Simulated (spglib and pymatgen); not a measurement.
A powder of SrV13O18 is trigonal.

Simulated powder pattern, Co Kα, λ = 1.79026 Å (kinematic, ideal powder, no thermal factors, no anomalous dispersion; the 18 strongest lines at most, above 1 %, up to 2θ = 90°):

| 2θ (°) | I/Imax (%) |
|---|---|
| 15.65 | 8.1 |
| 16.43 | 4.6 |
| 27.27 | 5.2 |
| 27.74 | 23 |
| 29.11 | 17 |
| 31.59 | 15 |
| 33.21 | 6.0 |
| 35.81 | 13 |
| 36.91 | 4.8 |
| 39.30 | 6.9 |
| 42.21 | 9.6 |
| 42.54 | 11 |
| 43.49 | 5.8 |
| 45.05 | 8.1 |
| 49.35 | 100 |
| 71.97 | 28 |
| 72.78 | 26 |
| 87.73 | 4.8 |

Problem. What lattice and cell parameters give these lines?

Solution. Centring R, a = 13.1529 Å, b = 13.1529 Å, c = 7.4999 Å, α = 90.00°, β = 90.00°, γ = 120.00°. Lines: 15.65° (1 1 -2 0), 16.43° (1 0 -1 1), 27.27° (3 0 -3 0), 27.74° (3 -1 -2 1), 29.11° (0 1 -1 2), 31.59° (2 2 -4 0), 33.21° (2 0 -2 2), 35.81° (4 -3 -1 1)+(1 3 -4 1), 36.91° (3 -2 -1 2)+(1 2 -3 2), 39.30° (4 0 -4 1), 42.21° (1 4 -5 0)+(4 1 -5 0), 42.54° (5 -2 -3 1)+(3 2 -5 1), 43.49° (4 -1 -3 2)+(3 1 -4 2), 45.05° (2 -1 -1 3)+(1 1 -2 3), 49.35° (2 3 -5 2)+(5 -3 -2 2), 71.97° (5 -2 -3 4)+(3 2 -5 4), 72.78° (7 1 -8 0)+(1 7 -8 0), 87.73° (8 -7 -1 3)+(7 1 -8 3). The structure behind the pattern has space group R-3, hexagonal axes (No. 148); the lines alone need not fix it.

Structure: Materials Project mp-510250, relaxed with DFT. By spglib and pymatgen, symprec 0.01 Å.
